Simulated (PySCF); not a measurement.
A structure optimised at PBE0-D3(BJ)/def2-SVP, used in a PySCF frequency run:

```xyz
8

C     -1.5816    -1.6114     0.0000
Si     0.0686    -0.8025     0.0000
F      0.9278    -1.2467     1.2872
F      0.9278    -1.2467    -1.2872
Br    -0.0686     1.3910     0.0000
H     -2.1525    -1.3168     0.8926
H     -2.1525    -1.3168    -0.8926
H     -1.4660    -2.7061     0.0000
```
Charge 0, spin multiplicity 1.

Question: Write its SMILES, formula and point group.

Answer: C[Si](F)(F)Br, CH₃BrF₂Si, Cs

Question: What are its rotational constants (standard atomic weights)?

Answer: 3.6591, 1.4970, 1.4581 GHz
